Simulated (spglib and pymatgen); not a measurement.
The cell below is in an arbitrary setting: basis, origin, orientation and order of atoms are not standard.

```xyz
28
Lattice="11.8408 0.0000 14.1428 -11.8408 -3.9294 14.1428 11.8408 0.0000 0.0000" Properties=species:S:1:pos:R:3 pbc="T T T"
Er    14.2588    -2.2093    21.0447
Er    -3.5024    -2.2093    11.1334
Er     6.5773    -0.2446     7.0457
Er    12.3375    -0.2446     4.0620
Er    12.4977    -0.2446    10.9896
Er    18.2580    -0.2446    13.9733
Er     8.1782    -2.2093    18.0610
Er     2.2578    -2.2093    14.1171
Eu     4.3335    -2.2093    17.3330
Eu    16.3425    -0.2446    10.2616
Eu    10.2539    -2.2093    14.8450
Eu    10.4221    -0.2446     7.7736
S      1.1879    -2.2093    16.5737
S      4.9183    -2.2093     7.9667
S      3.0078    -0.2446     5.0883
S     12.2712    -0.2446    13.6668
S      7.1083    -2.2093    15.6044
S      2.4843    -2.2093    11.4399
S     20.7690    -0.2446    12.9469
S      8.4047    -2.2093    20.7382
S      9.8372    -0.2446     2.9972
S      3.9168    -0.2446     0.8952
S     13.5677    -0.2446     8.5329
S     11.7478    -2.2093    20.0183
S      7.6473    -0.2446     9.5023
S      6.3508    -0.2446     4.3684
S      5.8273    -2.2093    12.1597
S     -1.0021    -2.2093    10.0686
```

Task: What is the symmetry of this crystal? Give space group, standard cell and sites.

Result: Orthorhombic, point group mmm, Pearson symbol oP28; the primitive cell holds 28 atoms. Sites, in one of the equivalent choices of origin:

Space group Pnma (No. 62); a = 11.8408 Å, b = 3.9294 Å, c = 14.1428 Å, α = β = γ = 90.00°

| atom | site | symmetry | x | y | z |
|---|---|---|---|---|---|
| Eu | 4c | .m. | 0.2429 | 0.7500 | 0.3380 |
| Er | 4c | .m. | 0.4189 | 0.2500 | 0.1004 |
| Er | 4c | .m. | 0.0676 | 0.7500 | 0.1106 |
| S | 4c | .m. | 0.1309 | 0.2500 | 0.4722 |
| S | 4c | .m. | 0.0228 | 0.2500 | 0.7157 |
| S | 4c | .m. | 0.4133 | 0.2500 | 0.4213 |
| S | 4c | .m. | 0.2077 | 0.2500 | 0.1757 |

Coordinates from mp-541052 of the Materials Project (computed, not measured). By spglib and pymatgen, symprec 0.01 Å.
